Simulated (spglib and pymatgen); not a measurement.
Space group P2/c (No. 13); a = 4.5816 Å, b = 5.5927 Å, c = 5.0245 Å, α = γ = 90.00°, β = 91.73°

```
atom  site  symmetry       x       y       z
----  ----  --------  ------  ------  ------
Nb      2e         2  0.0000  0.1801  0.2500
Fe      2f         2  0.5000  0.6443  0.2500
O       4g         1  0.2763  0.3870  0.0750
O       4g         1  0.2312  0.1169  0.5842
```

Question: Treat the ions as point charges Nb +5, Fe +3, O -2: what are the Madelung potentials and the lattice sum per formula unit?

Answer: Ewald energy -283.48 eV per NbFeO4 (-27351 kJ/mol). Potentials: Nb (2e) -50.42 V, Fe (2f) -38.02 V, O (4g at 0.276, 0.387, 0.075) 24.90 V, O (4g at 0.231, 0.117, 0.584) 25.29 V (zero of potential: the cell average). This is the point-charge term alone, without repulsion, polarisation or covalency.

Structure: Materials Project mp-22194, relaxed with DFT. (spglib and pymatgen; tolerance 0.01 Å.)
